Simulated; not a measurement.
Consider the energy of the reaction as written. Reaction: Hf (hcp) + 2 Si (diamond) + 2 N2 (gas) → cell A. Negative: the products are lower in energy.

Cell A: a slab of composition HfSi2N4, 7 atoms, hexagonal cell of 3.03 Å (8.0 Å²), symmetry P-3m1, 6.9 Å thick under 16 Å of vacuum, in-plane vectors held at the given values, so it may be strained; planes from bottom to top: N | Si | N | Hf | N | Si | N; a model cell; spin state with PBE: run without spin, k-point mesh 11×11×1.
```xyz
7
Lattice="3.0300 0.0000 0.0000 -1.5150 2.6241 0.0000 0.0000 0.0000 23.0340" Properties=species:S:1:pos:R:3 pbc="T T T"
N      0.0000     0.0000     8.0718
Si     1.5150     0.8747     8.5531
N      1.5150     0.8747    10.2975
Hf     0.0000     0.0000    11.5170
N      0.0000     1.7494    12.7365
Si     0.0000     1.7494    14.4810
N      0.0000     0.0000    14.9622
```

Reference: Hf (hcp, P6₃/mmc), 2 atoms in the cell, k-point mesh 24×24×12 on the run's own vectors. Conventional cell: a = 3.204 Å, b = 3.204 Å, c = 5.072 Å, α = 90.00°, β = 90.00°, γ = 120.00°.

Reference: Si (diamond, Fd-3m), 2 atoms in the cell, k-point mesh 10×10×10 on the run's own vectors. Conventional cell: a = 5.470 Å, b = 5.470 Å, c = 5.470 Å, α = 90.00°, β = 90.00°, γ = 90.00°.

Reference: an isolated N2 molecule (singlet) in a box of 11 × 11 × 13 Å.

Plane-wave PAW calculations with the program, its default PAW set, cutoff 420 eV, 500 eV for r2SCAN. The structures are at rest with PBE, within the held lattices; other levels are single points on them. HSE06 runs on coarser k-point meshes, mended by the PBE difference between the two meshes. Some cells are metallic or hold partly filled levels, where a hybrid on a coarse mesh is less sure. Neutral cells; Fermi-Dirac smearing of at most 0.10 eV in the solids, energies taken to zero width. The lattices are those relaxed with PBE or held as stated, so at other levels the solids can be strained, which adds to the spread. A dispersion term (D3(BJ), or D4 for r2SCAN) was computed beside these levels and is taken off wherever the name lacks it. No zero-point or thermal terms. The structures are the rest points that the relaxations reached, not proven lowest. Spin-orbit coupling is left out. Values are for these cell sizes. Cell A has symmetry P-3m1 and got no random move, so less symmetric positions, which may lie lower, weren't tried.

**Question.** What is the computed value (r2SCAN)?

**Answer.** -8.74 eV, for Hf (hcp) + 2 Si (diamond) + 2 N2 (gas) → cell A.

**Question.** What do the other levels give, and how wide is the spread?

**Answer.** 
```
Method  value (eV)  less r2SCAN
------  ----------  -----------
PBE          -7.18         1.56
HSE06        -8.00         0.74
```

The levels span 1.56 eV, from r2SCAN (-8.74) to PBE (-7.18).
